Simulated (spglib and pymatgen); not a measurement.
Space group P6₃/mmc (No. 194); a = b = 5.367 Å, c = 7.055 Å, α = β = 90.00°, γ = 120.00°

| atom | site | symmetry | x | y | z |
|---|---|---|---|---|---|
| Yb | 2a | -3m. | 0.0000 | 0.0000 | 0.0000 |
| Yb | 2c | -6m2 | 0.3333 | 0.6667 | 0.2500 |
| Sn | 2d | -6m2 | 0.6667 | 0.3333 | 0.2500 |

In the conventional cell, repeated periodically, the Yb atom at (0.3333, 0.6667, 0.2500) of the first cell is removed; no atom relaxes.

**Question.** Give the symmetry of the changed crystal and its independent sites.

**Answer.** Hexagonal, point group -6m2 (order 12, from 24), Pearson symbol hP5. (No energy is implied.) Sites in one of the equivalent settings:

Space group P-6m2 (No. 187); a = b = 5.367 Å, c = 7.055 Å, α = β = 90.00°, γ = 120.00°

```
atom  site  symmetry       x       y       z
----  ----  --------  ------  ------  ------
Yb      2g       3m.  0.0000  0.0000  0.2500
Yb      1f      -6m2  0.6667  0.3333  0.5000
Sn      1e      -6m2  0.6667  0.3333  0.0000
Sn      1d      -6m2  0.3333  0.6667  0.5000
```

The structure is the DFT-relaxed one (GGA, GGA+U or r2SCAN) of Materials Project entry mp-570050. Analysis: spglib and pymatgen, 0.01 Å.
